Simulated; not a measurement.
Space group Fd-3m, origin choice 1 (No. 227); a = 5.653 Å, b = 5.653 Å, c = 5.653 Å, α = 90.00°, β = 90.00°, γ = 90.00°

```tsv
atom	site	symmetry	x	y	z
Zn	8a	-43m	0.0000	0.0000	0.0000
```

Question: Expand the sites to the full conventional cell.

Answer: 8 atoms, in fractional coordinates:

```tsv
atom	x	y	z
Zn	0.0000	0.0000	0.0000
Zn	0.0000	0.5000	0.5000
Zn	0.2500	0.2500	0.2500
Zn	0.2500	0.7500	0.7500
Zn	0.5000	0.0000	0.5000
Zn	0.5000	0.5000	0.0000
Zn	0.7500	0.2500	0.7500
Zn	0.7500	0.7500	0.2500
```

Cell and atoms are relaxed ones (PBEsol, not spin-polarised, no dispersion term). This is a model phase: the elements were set into a structure type, and it need not exist. Worked out with spglib and pymatgen to 0.01 Å.
